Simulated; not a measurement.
Worked example: self-consistent single point of TiB₂ (P1, 3 atoms in the cell) in the unnamed code.

Method: PBE (plane waves, PAW; the unnamed code).

The change in words: lattice scaled by 0.98. Reference geometry:
```
CELL_PARAMETERS angstrom
      3.02593     0.00000     0.00000
     -1.51296     2.62053     0.00000
      0.00000     0.00000     3.22877
ATOMIC_POSITIONS crystal
  Ti 0.00766 0.00190 0.00025
  B  0.32625 0.66338 0.50323
  B  0.66609 0.33472 0.49652
```

Reference input (self-consistent single point, DFT, PBE, plane waves, default PAW files): basis.ecutwfc = 420 eV; kpoints.mp_grid.grid = 8 8 7; hamiltonian.xc = pbe; hamiltonian.pseudopotentials = {kind: paw} (the program's default PAW files); scf.occupations.method = fermi_dirac; scf.occupations.width = 0.05 eV. This run's input differs from it in these lines:

```diff
@@ -2,5 +2,5 @@
   lattice:
-    - [3.025930, 0.000000, 0.000000]
-    - [-1.512965, 2.620532, 0.000000]
-    - [0.000000, 0.000000, 3.228770]
+    - [2.965411, 0.000000, 0.000000]
+    - [-1.482706, 2.568121, 0.000000]
+    - [0.000000, 0.000000, 3.164195]
   atoms:
```

Output, abridged:

```
SCF iter   1: F=—  HF=-2814.602801 eV  |F-HF|=—  |Δ(HF+E_count)|=         —  Δρ=3.02e-3  dr2=1.84e-3  ethr=1.77e-3  ⟨swp⟩=4.4  Hψ=13941  notcnv=0
all-band conjugate gradients solve this SCF's bands
preconditioner: auto → none
SCF iter   2: F=—  HF=-2814.602104 eV  |F-HF|=—  |Δ(HF+E_count)|=   6.97e-4  Δρ=9.44e-4  dr2=1.29e-4  ethr=1.02e-5  ⟨swp⟩=2.9  Hψ=7229  notcnv=0
   [... lines left out ...]
SCF iter   5: F=-2814.602118 eV  HF=-2814.602118 eV  |F-HF|=2.10e-10  |Δ(HF+E_count)|=   2.15e-8  Δρ=2.76e-6  dr2=6.95e-10  ethr=9.88e-11  ⟨swp⟩=2.8  Hψ=4852  notcnv=0
SCF iter   6: F=-2814.602118 eV  HF=-2814.602118 eV  |F-HF|=3.96e-11  |Δ(HF+E_count)|=  3.84e-10  Δρ=6.59e-7  dr2=6.85e-11  ethr=3.86e-12  ⟨swp⟩=1.0  Hψ=8416  notcnv=0
the last iteration of the SCF fills more bands at one k-point than at another …
SCF 1 converged in 6 iterations: F = -2814.602118 eV  dr2 = 6.85e-11
Free energy (F): -2814.602118 eV
Internal energy: -2814.601546 eV  (E = F + TS)
E sigma→0 (E₀):  -2814.601832 eV
Entropy (-TS):   -0.000572 eV (-0.191 meV/atom)
Fermi energy:    16.292175 eV
--- Forces (eV/Å), atoms counted from 1 ---
  atom   1  Ti    -0.49930285    -0.12050133    -0.02079596
  atom   2  B      0.49343332     0.28707508    -0.13623640
  atom   3  B      0.00586662    -0.16657436     0.15702643
--- Stress (GPa, compression-positive) ---
       20.974367       0.428638       0.011967
        0.428638      20.159614       0.003822
        0.011967       0.003822      14.217355
  P = ⅓ Tr σ = 18.4504 GPa (184.504 kbar)
  The stress holds the Pulay correction. Without it, at fixed plane waves, as pw.x and ABINIT print it: P = 18.2129 GPa
```

The run converged in 6 iterations. Against the reference run the free energy goes up by 29.0 meV/atom, the pressure goes from 0.88 to 18.45 GPa and the largest force goes from 0.510 to 0.587 eV/Å.

The starting cell comes from a database of computed structures (which also holds hypothetical and non-ambient phases and stackings), without a prior relaxation at this level. Its atoms were displaced at random from the sites of space group no. 191. For this run, on top of that: lattice scaled by 0.98. Spin polarisation is off. With a pressure of about 18 GPa the cell is away from its equilibrium volume at this level. The unnamed code's pressure includes its estimate of the finite-basis (Pulay) stress.

Keys are those of the unnamed code.
